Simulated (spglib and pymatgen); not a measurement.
The cell below is in an arbitrary setting: basis, origin, orientation and order of atoms are not standard.

```yaml
crystal:
  lattice:
    - [-4.13588, -2.38785, 8.04490]
    - [-4.13588, 2.38785, -8.04490]
    - [0.00000, -4.77570, 4.02245]
  atoms:
    - { symbol: Co, position: [0.71979, 0.46772, 0.17545] }
    - { symbol: Co, position: [0.71979, 0.17600, 0.59201] }
    - { symbol: Co, position: [0.57000, 0.51920, 0.03352] }
    - { symbol: Co, position: [0.42807, 0.46772, 0.75889] }
    - { symbol: Co, position: [0.13635, 0.88428, 0.17545] }
    - { symbol: Co, position: [0.08488, 0.03407, 0.03352] }
    - { symbol: Co, position: [0.42807, 0.88428, 0.59201] }
    - { symbol: Co, position: [0.28614, 0.83281, 0.31738] }
    - { symbol: Co, position: [0.77127, 0.83281, 0.34713] }
    - { symbol: Co, position: [0.77127, 0.31793, 0.31738] }
    - { symbol: Co, position: [0.08488, 0.51920, 0.00377] }
    - { symbol: Co, position: [0.13635, 0.17600, 0.75889] }
    - { symbol: Mn, position: [0.51861, 0.08546, 0.08491] }
    - { symbol: Mn, position: [0.92807, 0.17600, 0.67545] }
    - { symbol: Mn, position: [0.42807, 0.17600, 0.67545] }
    - { symbol: Mn, position: [0.33753, 0.26654, 0.26599] }
    - { symbol: Mn, position: [0.42807, 0.67600, 0.67545] }
    - { symbol: Y, position: [0.77649, 0.82758, 0.82703] }
    - { symbol: Y, position: [0.07965, 0.52442, 0.52387] }
```

**Question.** Find the space group, the conventional cell and the occupied Wyckoff positions.

**Answer.** Trigonal, point group -3m, Pearson symbol hR19; the primitive cell holds 19 atoms. Sites, in one of the equivalent choices of origin:

Space group R-3m, hexagonal axes (No. 166); a = b = 8.272 Å, c = 12.067 Å, α = β = 90.00°, γ = 120.00°

```json
[
 {"atom": "Y", "site": "6c", "symmetry": "3m", "x": "0.0000", "y": "0.0000", "z": "0.3484"},
 {"atom": "Mn", "site": "9d", "symmetry": ".2/m", "x": "0.5000", "y": "0.5000", "z": "0.5000"},
 {"atom": "Mn", "site": "6c", "symmetry": "3m", "x": "0.0000", "y": "0.0000", "z": "0.0905"},
 {"atom": "Co", "site": "18f", "symmetry": ".2", "x": "0.0000", "y": "0.2917", "z": "0.0000"},
 {"atom": "Co", "site": "18h", "symmetry": ".m", "x": "0.1617", "y": "0.3234", "z": "0.1815"}
]
```

The structure is the DFT-relaxed one (GGA, GGA+U or r2SCAN) of Materials Project entry mp-1188794. (spglib and pymatgen; tolerance 0.01 Å.)
